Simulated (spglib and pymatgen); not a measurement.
BaLaI$_{4}$: one structure

Input:

```
CELL_PARAMETERS angstrom
      5.25171    -7.64212     0.00000
      5.25171     7.64212     0.00000
     -4.05777     0.00000     6.34518
ATOMIC_POSITIONS crystal
  Ba 0.63469 0.36531 0.25000
  Ba 0.36531 0.63469 0.75000
  La 0.00042 0.99958 0.75000
  La 0.99958 0.00042 0.25000
  I  0.63985 0.76593 0.27874
  I  0.36015 0.23407 0.72126
  I  0.23407 0.36015 0.22126
  I  0.76593 0.63985 0.77874
  I  0.70999 0.05883 0.91481
  I  0.29001 0.94117 0.08519
  I  0.94117 0.29001 0.58519
  I  0.05883 0.70999 0.41481
```

### Question
What is the symmetry of this crystal? Give space group, standard cell and sites.

### Answer
Monoclinic, point group 2/m, Pearson symbol mS24; the primitive cell holds 12 atoms. Sites, in one of the equivalent choices of origin:

Space group C2/c (No. 15); a = 10.503 Å, b = 15.284 Å, c = 7.532 Å, α = γ = 90.00°, β = 122.60°

```
atom  site  symmetry       x       y       z
----  ----  --------  ------  ------  ------
Ba      4e         2  0.0000  0.6347  0.2500
La      4e         2  0.0000  0.0004  0.7500
I       8f         1  0.2029  0.4370  0.2787
I       8f         1  0.1156  0.1744  0.0852
```

Structure: Materials Project mp-30111, relaxed with DFT. By spglib and pymatgen, symprec 0.01 Å.
